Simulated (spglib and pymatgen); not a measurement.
Simulated powder pattern, Cu Kα, λ = 1.54184 Å (kinematic, ideal powder, no thermal factors, no anomalous dispersion; the 14 strongest lines at most, above 1 %, up to 2θ = 90°):

```json
[
 {"2θ (°)": "19.36", "I/Imax (%)": "68"},
 {"2θ (°)": "23.02", "I/Imax (%)": "18"},
 {"2θ (°)": "31.68", "I/Imax (%)": "100"},
 {"2θ (°)": "33.86", "I/Imax (%)": "69"},
 {"2θ (°)": "42.44", "I/Imax (%)": "11"},
 {"2θ (°)": "47.05", "I/Imax (%)": "38"},
 {"2θ (°)": "51.51", "I/Imax (%)": "29"},
 {"2θ (°)": "52.83", "I/Imax (%)": "9.5"},
 {"2θ (°)": "54.99", "I/Imax (%)": "10.0"},
 {"2θ (°)": "59.22", "I/Imax (%)": "37"},
 {"2θ (°)": "60.59", "I/Imax (%)": "23"},
 {"2θ (°)": "68.54", "I/Imax (%)": "12"},
 {"2θ (°)": "80.07", "I/Imax (%)": "14"},
 {"2θ (°)": "88.48", "I/Imax (%)": "12"}
]
```

Which structure gives this pattern?
A) Ta2Mn4O9, P-3c1 (No. 165), a = b = 5.2941 Å, c = 14.3446 Å, α = β = 90.00°, γ = 120.00°
B) Rb2Mn3O4, C2/c (No. 15), a = 15.5640 Å, b = 6.6529 Å, c = 5.9790 Å, α = γ = 90.00°, β = 101.93°
C) K4MnO4, P-1 (No. 2), a = 6.2393 Å, b = 6.4185 Å, c = 9.3805 Å, α = 78.41°, β = 71.38°, γ = 67.22°
D) YMnO3, Pnma (No. 62), a = 5.8895 Å, b = 7.4955 Å, c = 5.3362 Å, α = β = γ = 90.00°

A, Ta2Mn4O9, P-3c1 (No. 165), a = b = 5.2941 Å, c = 14.3446 Å, α = β = 90.00°, γ = 120.00°

Other candidates: YMnO3, DFT-relaxed, Materials Project mp-20699; Rb2Mn3O4, DFT-relaxed, Materials Project mp-1188117; K4MnO4, DFT-relaxed, Materials Project mp-1211757.

Coordinates from mp-17993 of the Materials Project (computed, not measured). (spglib and pymatgen; tolerance 0.01 Å.)
